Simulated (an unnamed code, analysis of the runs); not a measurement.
## chlorophenylene with direct metal-carbon ends, between Al atomic chains

Aim: how well does this molecule conduct, and through which levels?

Method: DFT PBE, plane waves, PAW; relaxation of a junction, electrodes held but for their tips, in the first sound run; inputs show where later runs differ, in the unnamed code.

Most raw output is cut from this account.

**1. The starting structure**

The cell holds 22 atoms: 12 Al, 6 C, 1 Cl and 3 H. Cell: a = 11.350 Å, b = 7.000 Å, c = 33.105 Å, α = 90.0°, β = 90.0°, γ = 90.0°. Electrodes: Al atomic chain; the apex atoms were set 6.595 Å apart; the free molecule is Clc1ccccc1. Regions: lower lead, 6 atoms (6 Al); bridge, 10 atoms (6 C, 1 Cl and 3 H); upper lead, 6 atoms (6 Al). Vacuum lies along a and b. The structure is stacked along c, and the current runs across the ab planes.

**2. Relaxation of the scattering region**

The bridge and the electrodes' tips relax, while 8 atoms stay at the lead's spacing, so that the ends still repeat as a lead.

input.yaml reads:

```yaml
crystal:
  lattice:
    - [11.35, 0.0, 0.0]
    - [0.0, 7.0, 0.0]
    - [0.0, 0.0, 33.1052981594]
  atoms:
    - { symbol: Al, position: [0.475577762, 0.50000021, 0.0] }
    - { symbol: Al, position: [0.475577762, 0.50000021, 0.072798015] }
    - { symbol: Al, position: [0.475577762, 0.50000021, 0.14559603] }
    - { symbol: Al, position: [0.475577762, 0.50000021, 0.218394046] }
    - { symbol: Al, position: [0.475577762, 0.50000021, 0.291192061] }
    - { symbol: Al, position: [0.475577762, 0.50000021, 0.363990076] }
    - { symbol: C, position: [0.475862548, 0.500000182, 0.421414336] }
    - { symbol: C, position: [0.582476216, 0.500000187, 0.442427581] }
    - { symbol: C, position: [0.582127555, 0.500000002, 0.484542537] }
    - { symbol: Cl, position: [0.713523144, 0.499999854, 0.510481714] }
    - { symbol: C, position: [0.476062977, 0.499999992, 0.505787806] }
    - { symbol: C, position: [0.369534212, 0.50000003, 0.484724006] }
    - { symbol: C, position: [0.369507429, 0.500000059, 0.442568587] }
    - { symbol: H, position: [0.665126533, 0.499999895, 0.425870065] }
    - { symbol: H, position: [0.286614546, 0.49999979, 0.501160641] }
    - { symbol: H, position: [0.286476856, 0.49999998, 0.426177261] }
    - { symbol: Al, position: [0.475577762, 0.50000021, 0.563211909] }
    - { symbol: Al, position: [0.475577762, 0.50000021, 0.636009924] }
    - { symbol: Al, position: [0.475577762, 0.50000021, 0.708807939] }
    - { symbol: Al, position: [0.475577762, 0.50000021, 0.781605954] }
    - { symbol: Al, position: [0.475577762, 0.50000021, 0.85440397] }
    - { symbol: Al, position: [0.475577762, 0.50000021, 0.927201985] }
kpoints:
  mp_grid: { grid: [1, 1, 2] }
scf:
  occupations: { method: fermi_dirac, width: 0.1 }
hamiltonian:
  xc: pbe
relax:
  constraints: [{ sites: [0, 1, 2, 3, 18, 19, 20, 21] }]
  f_tol: 0.05
  max_steps: 35
```

Run with:

```
$ dft run input.yaml --threads 8 --pin off --max-ram 16384MiB --backend cpu --events-out ev --progress --plain --runs-dir out
```

It took 1.8 min on 8 threads of Arm Neoverse N1, shared host; peak memory 2.4 GiB; 13 min of CPU time.

The steps of the relaxation:

```tsv
step	energy less that of the first step (eV)	largest force component (eV/Å)
1	0.0000	1.0926
2	-0.0961	0.6208
3	-0.1290	0.2479
4	-0.1381	0.1297
5	-0.1281	0.3475
6	-0.1404	0.0598
7	-0.1471	0.0574
8	-0.1593	0.1293
9	-0.1964	0.2376
10	-0.2584	0.3325
11	-0.3376	0.3745
12	-0.4216	0.3085
13	-0.5019	0.2356
14	-0.5902	0.3543
15	-0.6819	0.3754
16	-0.7562	0.2271
17	-0.7761	0.1586
18	-0.7801	0.1096
19	-0.7839	0.1001
20	-0.7856	0.0196
21	-0.7856	0.0197
```

Relaxation step 5 was tried and not accepted.

The run keeps the 2 symmetry operations that it works with, so distortions that break them were not tested.

The atoms that moved most (Å):

```tsv
atom	dx	dy	dz	length
Al18	-1.166	0.000	0.058	1.167
Al5	1.064	0.000	-0.012	1.064
Al6	-0.316	0.000	-0.146	0.348
Al17	0.209	0.000	0.172	0.271
H16	-0.133	0.000	0.085	0.158
C7	-0.124	0.000	-0.034	0.129
C9	-0.123	0.000	-0.016	0.124
C8	-0.113	0.000	-0.016	0.114
```

This step gave:

```yaml
energy_at_zero_smearing: -9059.3500 eV
```

The largest force component on a free atom ends at 0.020 eV/Å, under the limit of 0.05. The apex atoms end 6.93 Å apart, and their nearest bridge atoms lie at 2.02 Å (Al–C) and 2.02 Å (Al–C).

**3. Transmission between the leads, functional PBE**

This step: DFT PBE, plane waves, PAW; transmission of a junction between electrodes (unnamed code).

The cell is now read as a scatterer between two semi-infinite leads, named by two sites one period apart. The scattering states in its self-consistent potential are matched to the leads' states at each energy. One point across is taken, as for a wire in vacuum.

input.yaml reads:

```yaml
crystal:
  lattice:
    - [11.35, 0.0, 0.0]
    - [0.0, 7.0, 0.0]
    - [0.0, 0.0, 33.1052981594]
  atoms:
    - { symbol: Al, position: [0.475577762, 0.5, 0.0] }
    - { symbol: Al, position: [0.475577762, 0.5, 0.072798015] }
    - { symbol: Al, position: [0.475577762, 0.5, 0.14559603] }
    - { symbol: Al, position: [0.475577762, 0.5, 0.218394046] }
    - { symbol: Al, position: [0.5693456074, 0.5, 0.2908423824] }
    - { symbol: Al, position: [0.4477770617, 0.5, 0.3595782569] }
    - { symbol: C, position: [0.4649531678, 0.5, 0.4203742543] }
    - { symbol: C, position: [0.5725332738, 0.5, 0.4419426532] }
    - { symbol: C, position: [0.571319271, 0.5, 0.4840540822] }
    - { symbol: Cl, position: [0.7078824045, 0.5, 0.5101398642] }
    - { symbol: C, position: [0.4691678771, 0.5, 0.5079649857] }
    - { symbol: C, position: [0.3625558714, 0.5, 0.4860512099] }
    - { symbol: C, position: [0.3606642592, 0.5, 0.4437715178] }
    - { symbol: H, position: [0.6571416913, 0.5, 0.4262798604] }
    - { symbol: H, position: [0.2787415715, 0.5, 0.5023311445] }
    - { symbol: H, position: [0.2747716866, 0.5, 0.4287371649] }
    - { symbol: Al, position: [0.4940003566, 0.5, 0.5683986164] }
    - { symbol: Al, position: [0.372860644, 0.5, 0.6377602324] }
    - { symbol: Al, position: [0.475577762, 0.5, 0.708807939] }
    - { symbol: Al, position: [0.475577762, 0.5, 0.781605954] }
    - { symbol: Al, position: [0.475577762, 0.5, 0.85440397] }
    - { symbol: Al, position: [0.475577762, 0.5, 0.927201985] }
kpoints:
  mp_grid: { grid: [1, 1, 3] }
scf:
  occupations: { method: fermi_dirac, width: 0.05 }
hamiltonian:
  xc: pbe
output:
  transmission:
    leads: [[21, 0]]
    e_range: [-2.0, 2.0]
    de: 0.035
    kmesh: [1, 1]
    reduced_basis: true
  dos: { projected: true, e_range: [-5, 4] }
  write_potential: true
  write_density: true
  volumetric_format: npy
  elf: true
```

It took 47 s on 8 threads; peak memory 2.1 GiB; 4.8 min of CPU time.

Numbers from this step:

```
energy at zero smearing                                      : -9059.3376 eV
transmission at the energy nearest the Fermi level, one spin : 0.1830
channels at the energy nearest the Fermi level, one spin     : 2
step of the lead's Hamiltonian                               : 89.8 meV
conductance of the lead as this run defines it               : 2.000 G₀
conductance of the junction                                  : 0.1884 G₀
```

The transmission, one spin by energy, zero at the Fermi level:

energy (eV), transmission, one spin and a bar:
```
   -2.000       0.11 ###
   -1.790       0.15 ####
   -1.720       0.16 ####
   -1.615       0.14 ####
   -1.405       0.03 #
   -1.195       0.00 
   -0.985       0.00 
   -0.810       0.00 
   -0.600       0.00 
   -0.390       0.00 
   -0.215       0.01 
   -0.005       0.18 #####
    0.205       0.47 #############
    0.415       0.80 ######################
    0.450       0.81 ######################
    0.590       0.76 #####################
    0.800       0.64 ##################
    1.010       0.68 ###################
    1.185       0.82 ######################
    1.395       1.01 ############################
    1.605       1.09 ##############################
    1.640       1.09 ##############################
    1.815       1.07 #############################
```

Table of open channels of the lead, one spin by energy, zero at the Fermi level:

energy (eV), open channels of the lead, one spin and a bar:
```
   -2.000       1.00 ##########
   -1.895       1.00 ##########
   -1.790       1.00 ##########
   -1.685       1.00 ##########
   -1.615       1.00 ##########
   -1.510       1.00 ##########
   -1.405       1.00 ##########
   -1.300       0.00 
   -1.195       0.00 
   -1.090       0.00 
   -0.985       0.00 
   -0.915       0.00 
   -0.810       0.00 
   -0.705       0.00 
   -0.600       0.00 
   -0.495       0.00 
   -0.390       1.00 ##########
   -0.285       2.00 ####################
   -0.215       2.00 ####################
   -0.110       2.00 ####################
   -0.005       2.00 ####################
    0.100       2.00 ####################
    0.205       2.00 ####################
    0.310       2.00 ####################
    0.415       2.00 ####################
    0.485       2.00 ####################
    0.590       2.00 ####################
    0.695       2.00 ####################
    0.800       2.00 ####################
    0.905       3.00 ##############################
    1.010       3.00 ##############################
    1.115       3.00 ##############################
    1.185       3.00 ##############################
    1.290       3.00 ##############################
    1.395       3.00 ##############################
    1.500       3.00 ##############################
    1.605       3.00 ##############################
    1.710       3.00 ##############################
    1.815       3.00 ##############################
    1.885       3.00 ##############################
```

Projected DOS an atom over height of the atomic layer and energy from the Fermi level. Layers: Al Al Al Al Al Al C C2 C2 CCl Al Al Al Al Al Al (hydrogen named only where alone); broadened by a Gaussian of 0.15 eV, since few k-points sample the long cell.

Ten even steps from '_' (0.00 states/eV) to '@' (2.23 states/eV), each cell a mean:
```
======--**++________++++--====++
==--------**________++::==::==--
--++::==::**________++::++::==--
----------++________++----------
++--****====________====++**--++
%%%%@@##==--________::==**@@%%%%
**++====++--________::**====++**
____..--**--________::**--....__
________________________________
________________________________
........::..________..::........
__......::..________..::....____
________________________________
::..__......__--::::......__..::
______________::::..____________
..............::::::............
__....____________________....__
..__........________........__..
............______--............
............______++............
..............::..==............
............::==::==............
```
Columns: height of the atomic layer (Å) from 0 to 30.7 (not evenly spaced); rows upwards: energy from the Fermi level (eV) from -4.97 to 1.47.

Valence density in the ca plane at fractional y = 0.500, with atoms of Al and C and Cl and H within 0.2 Å of it. It is the smooth field of the valence electrons, not physical close to the nuclei.

Ten steps, logarithmic in the rise over the least value, from '0' (0.0 e/Å³) to '9' (1.9 e/Å³), each cell a mean:
```
00000000000000000000000000000000000000000000
00000000000000000000000000000000000000000000
00000000000000000000000000000000000000000000
00000000000000000000012222100000000000000000
00000000000000000001245665310000000000000000
00011100000000011112468998631000000000000000
11222221100000234322579889752100000000000000
22344432110001468754579999752110000000000000
34444544321112479987789987543222110000111111
45443455432212479999999865444443321111223333
55533455543334579999999875544455432222344444
66544555554456899987789998653345543334454445
55444455543468999975579999764345554445554335
54333345543467899987789997654455554445665445
33222234544445679999999975433445554345555444
21111123444333468999999863212234554345543322
10000111222212479987789973101123445544432111
00000000111111368864468863100012334443211000
00000000000001245432234431000001122222100000
00000000000000011110011110000000001110000000
00000000000000000000000000000000000000000000
00000000000000000000000000000000000000000000
00000000000000000000000000000000000000000000
00000000000000000000000000000000000000000000
```
Columns run along c (16.0 Å, from fractional 0.25 to 0.74 of the cell), rows up along a (11.3 Å). Atoms in or near the plane, at fractional coordinates: Al at (0.29, 0.57), Al at (0.36, 0.45), C at (0.42, 0.46), C at (0.44, 0.57), C at (0.48, 0.57), Cl at (0.51, 0.71), C at (0.51, 0.47), C at (0.49, 0.36), C at (0.44, 0.36), H at (0.43, 0.66), H at (0.50, 0.28), H at (0.43, 0.27), Al at (0.57, 0.49), Al at (0.64, 0.37) and more.

ELF in the ca plane at fractional y = 0.500, with atoms of Al and C and Cl and H within 0.2 Å of it. It is the smooth field of the valence electrons, not physical close to the nuclei.

Ten even steps from '0' (0.00 × 1e-1) to '9' (9.98 × 1e-1), each cell a mean:
```
00000000000000000000000000000000000000000000
00000000000000000000000000000000000000000000
01111110000000000001110000000000000000000000
23444421000000000013443210000000000000000000
46677653000000000036787642100000000000000000
68888874100015530037898776410000000000000000
89999986200059994016874688610001100001110000
89999987300069998203764788510134311112322111
88889987410048998544787665224788621235655433
73437987520014763685254211258999732357877666
72426998632223652684376333347999732478886678
95248998525876787434786788232499743589843269
86457994325995145102541699422599754689825249
74347993323886587434786688525999832699962269
63247999743544674585366433236899624279875467
42247999973102662585266300025789734378764335
21137999972017998545899830014789998887632112
10136899740039999413899960003789999987420001
00014687510038998201799950002689999986310000
00002454200015885000378720001478898875200000
00000121000001331000023100000356777653100000
00000000000000000000000000000134554421000000
00000000000000000000000000000011222110000000
00000000000000000000000000000000000000000000
```
Columns run along c (16.0 Å, from fractional 0.27 to 0.75 of the cell), rows up along a (11.3 Å). Atoms in or near the plane, at fractional coordinates: Al at (0.29, 0.57), Al at (0.36, 0.45), C at (0.42, 0.46), C at (0.44, 0.57), C at (0.48, 0.57), Cl at (0.51, 0.71), C at (0.51, 0.47), C at (0.49, 0.36), C at (0.44, 0.36), H at (0.43, 0.66), H at (0.50, 0.28), H at (0.43, 0.27), Al at (0.57, 0.49), Al at (0.64, 0.37) and more.

Electrostatic potential energy in the ca plane at fractional y = 0.500, with atoms of Al and C and Cl and H within 0.2 Å of it. With pseudopotentials it is smooth inside the atoms' cores, unlike the true potential.

Ten even steps from '0' (-44 eV) to '9' (1 eV), each cell a mean:
```
99999999999999999999999999999999999999999999
99999999999999999999999999999999999999999999
99999999999999999999999999999999999999999999
99999999999999999999999999999999999999999999
99999999999999999999998899999999999999999999
99999999999999999999841269999999999999999999
99999999999999999998500038999999999999999999
98889999999998448998500048999999999999999999
76567999999998325786554589999999999999999999
55765899999999610140027899888899999999998899
56765788888998600130017887655689999999876678
75556886556884234776421476577568999998656557
88788865665760006888600166566578887888667757
99999865765773125787521488655688655578755557
99999986556888620141016899888887567668877789
99999998888999710040007999999997566568999999
99999999999999634686425899999999765689999999
99999999999998427999833899999999988999999999
99999999999999889999988999999999999999999999
99999999999999999999999999999999999999999999
99999999999999999999999999999999999999999999
99999999999999999999999999999999999999999999
99999999999999999999999999999999999999999999
99999999999999999999999999999999999999999999
```
Columns run along c (16.0 Å, from fractional 0.27 to 0.75 of the cell; values clipped at the 3rd and 97th percentile), rows up along a (11.3 Å). Atoms in or near the plane, at fractional coordinates: Al at (0.29, 0.57), Al at (0.36, 0.45), C at (0.42, 0.46), C at (0.44, 0.57), C at (0.48, 0.57), Cl at (0.51, 0.71), C at (0.51, 0.47), C at (0.49, 0.36), C at (0.44, 0.36), H at (0.43, 0.66), H at (0.50, 0.28), H at (0.43, 0.27), Al at (0.57, 0.49), Al at (0.64, 0.37) and more.

By hand: the program gives 1.8372 × 10^13 S/m² over the cell's cross-section of 79.45 Å² = 7.945 × 10^-19 m², so one cell conducts 1.460 × 10^-5 S. Divided by G0 = 2e²/h = 7.748 × 10^-5 S this is 0.188 G0, a resistance of 68.5 kΩ.

The conductance is 0.188 G₀, with 2 channels a spin open in the lead. The value hangs on where a semilocal functional puts the molecule's levels, which is known only roughly. The lead's Hamiltonian steps by 89.8 meV, which the program calls too much for a lead. The largest term of the program's error estimate is 77 %.

**4. Conductance and thermopower from T(E)**

This step: Landauer integrals over the computed T(E), interpolated linearly between its energies (analysis of the runs above).

Conductance and thermopower are moments of T(E) over the thermal window; sliding the window along E stands for a gate that leaves T(E) rigid.

This step gave:

| Property | Result |
| --- | --- |
| conductance at 300 K, interpolated from T(E) | 0.1886 G₀ |
| thermopower at 300 K | -32.70 μV/K |
| Lorenz number over L0 | 0.9920 |

T(E) held rigid; rough near sharp steps of T(E). Table of conductance at 300 K by shift of the leads' level:

shift of the leads' level (eV), log10 conductance at 300 K (G₀) and a bar from the least value:
```
    -1.65       -0.8 ###################
    -1.55       -1.0 ##################
    -1.45       -1.3 ##############
    -1.30       -2.4 
    -0.20       -1.6 ##########
    -0.10       -1.0 ##################
     0.00       -0.7 #####################
     0.10       -0.5 #######################
     0.25       -0.2 ###########################
     0.35       -0.1 ############################
     0.45       -0.1 ############################
     0.55       -0.1 ############################
     0.65       -0.1 ############################
     0.75       -0.2 ###########################
     0.90       -0.2 ###########################
     1.00       -0.2 ###########################
     1.10       -0.1 ############################
     1.20       -0.1 #############################
     1.30        0.0 #############################
     1.45        0.0 ##############################
     1.55        0.0 ##############################
     1.65        0.0 ##############################
```

T(E) held rigid; rough near sharp steps of T(E). Table of thermopower at 300 K by shift of the leads' level:

```tsv
shift of the leads' level (eV)	thermopower at 300 K (μV/K)
-1.65	11.6
-1.55	35.2
-1.50	51.2
-1.40	98.8
-1.35	145
-0.25	-196
-0.15	-95.4
-0.10	-61.5
0.00	-32.7
0.05	-32.2
0.15	-34.4
0.20	-31.5
0.30	-18.8
0.40	-5.95
0.45	-1.33
0.55	4.46
0.60	5.85
0.70	5.72
0.80	2.51
0.85	0.446
0.95	-3.62
1.00	-5.36
1.10	-7.70
1.15	-8.21
1.25	-7.90
1.35	-6.19
1.40	-5.05
1.50	-2.75
1.55	-1.74
1.65	-0.0857
```

The two levels move by half the bias each and T(E) is held rigid. Table of current from the zero-bias T(E) by bias:

```tsv
bias (V)	current from the zero-bias T(E) (μA)
0.000	0
0.100	1.47
0.200	2.97
0.300	4.56
0.400	6.33
0.500	8.40
0.600	10.8
0.700	13.5
0.800	16.5
0.900	19.6
1.000	22.7
1.100	25.7
1.200	28.7
1.300	31.6
1.400	34.3
1.500	36.9
1.600	39.4
1.700	41.9
1.800	44.4
1.900	47.0
2.000	49.5
```

By hand, Mott's formula: S = −(π²k²T/3e) d ln T/dE, and π²k²T/3e = 7.33 μV/K × eV at 300 K. The computed T is 0.131 at -0.075 eV and 0.240 at +0.065 eV, so d ln T/dE ≈ 4.33 per eV and S ≈ -31.7 μV/K, against -32.7 from the integrals.

The thermopower is -32.7 μV/K. The Lorenz ratio is 0.99, where the Wiedemann-Franz law gives 1. These values rest on a semilocal level alignment and on the mesh across the current. Moving the level by up to 0.1 eV either way gives -62 to -32 μV/K.

**5. Transmission between the leads**

This step: DFT LDA, plane waves, PAW; transmission of a junction between electrodes (unnamed code).

The transmission is repeated under another functional at the same atoms, to see how far the levels shift against the Fermi level.

input.yaml, as its differences from that of step 3:

```diff
@@ -33,3 +33,3 @@
 hamiltonian:
-  xc: pbe
+  xc: lda
 output:
@@ -45,2 +45 @@
   volumetric_format: npy
-  elf: true
```

It took 44 s on 8 threads; peak memory 1.9 GiB; 4.6 min of CPU time.

This step gave:

```yaml
energy_at_zero_smearing: -8675.7947 eV
transmission_at_the_energy_nearest_the_fermi_level_one_spin: 0.2185
step_of_the_lead_s_hamiltonian: 86.1 meV
conductance_of_the_junction: 0.2250 G₀
```

The conductance is 0.225 G₀, with 2 channels a spin open in the lead. The conductance lies +19.4 % from that of the first transmission run. The lead's Hamiltonian steps by 86.1 meV, which the program calls too much for a lead. The largest term of the program's error estimate is 77 %.

For the conductance of the junction, step 3 gave 0.188 G₀; this run, with LDA, gives 0.225 G₀ (+19 %).

**6. Conductance and thermopower from T(E)**

This step: Landauer integrals over the computed T(E), interpolated linearly between its energies (analysis of the runs above).

Numbers from this step:

```yaml
conductance_at_300_k_interpolated_from_t_e: 0.2252 G₀
thermopower_at_300_k: -34.02 μV/K
lorenz_number_over_l0: 0.9842
```

The thermopower is -34.0 μV/K. The Lorenz ratio is 0.98, where the Wiedemann-Franz law gives 1. These values rest on a semilocal level alignment and on the mesh across the current. Moving the level by up to 0.1 eV either way gives -64 to -32 μV/K.

[end of part 1 of 2]

[Logs are printed without paths, hosts, clocks, repeated set-up lines and the standing remarks that a program may print on its own settings, such as how far it seeks lower states.]

[Hosts, paths, dates, database ids (printed as entryN), source tags and the programs' standing remarks are cut or masked in the printed files.]
